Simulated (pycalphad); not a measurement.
CALPHAD calculation (pycalphad, COST 507 light-alloy database (1999)), 1 atm. The data set is of 1999 and partly superseded. Diffusion is slow at the low end, where real alloys seldom reach equilibrium.

Molar enthalpy of Cu-4.636Ni (wt.%) in equilibrium (SER reference):

```json
[
 {"T (°C)": "1677", "H (kJ/mol)": "62.30", "phases": "liquid"},
 {"T (°C)": "1577", "H (kJ/mol)": "59.11", "phases": "liquid"},
 {"T (°C)": "1477", "H (kJ/mol)": "55.91", "phases": "liquid"},
 {"T (°C)": "1377", "H (kJ/mol)": "52.72", "phases": "liquid"},
 {"T (°C)": "1277", "H (kJ/mol)": "49.54", "phases": "liquid"},
 {"T (°C)": "1177", "H (kJ/mol)": "46.36", "phases": "liquid"},
 {"T (°C)": "1127", "H (kJ/mol)": "44.78", "phases": "liquid"},
 {"T (°C)": "1077", "H (kJ/mol)": "29.58", "phases": "fcc"},
 {"T (°C)": "1027", "H (kJ/mol)": "28.08", "phases": "fcc"},
 {"T (°C)": "977", "H (kJ/mol)": "26.59", "phases": "fcc"},
 {"T (°C)": "877", "H (kJ/mol)": "23.64", "phases": "fcc"},
 {"T (°C)": "777", "H (kJ/mol)": "20.73", "phases": "fcc"},
 {"T (°C)": "677", "H (kJ/mol)": "17.86", "phases": "fcc"},
 {"T (°C)": "577", "H (kJ/mol)": "15.03", "phases": "fcc"},
 {"T (°C)": "477", "H (kJ/mol)": "12.25", "phases": "fcc"},
 {"T (°C)": "377", "H (kJ/mol)": "9.52", "phases": "fcc"},
 {"T (°C)": "277", "H (kJ/mol)": "6.84", "phases": "fcc"}
]
```

Cooling from 1127 °C to 1077 °C, across the freezing range, releases 15.2 kJ/mol, or 240 J/g. The slope is 32 J/(mol K) in the liquid and 30 J/(mol K) just below the solidus, where it includes any heat of precipitation. Liquidus 1115 °C, solidus 1104 °C. Changes were sought between steps of 50 K, so a narrower field can be missed.
